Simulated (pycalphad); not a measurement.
# Phase fractions of Mn-7.8Cr (at.%)

All values are pycalphad results on the COST 507 light-alloy database (1999) (1 atm), not direct measurements. The data set is of 1999 and partly superseded. Phase fractions are per mole of atoms. Diffusion is slow at the low end, where real alloys seldom reach equilibrium.

```tsv
T (K)	liquid	bcc	β-Mn	SIGMA	α-Mn
1200	-	-	1.000	-	-
1125	-	-	0.910	0.090	-
1050	-	-	-	-	1.000
750	-	-	-	-	1.000
675	-	-	-	[?]	[?]
600	-	-	-	[?]	[?]
525	-	-	-	0.071	0.929
```

**Question.** What belongs in the gaps?

**Answer.** 
- 675, SIGMA: 0.021
- 675, α-Mn: 0.979
- 600, SIGMA: 0.046
- 600, α-Mn: 0.954

Database names, with the compositions (at.%) that they take in these runs: SIGMA: Mn 76-81 Cr 19-24.
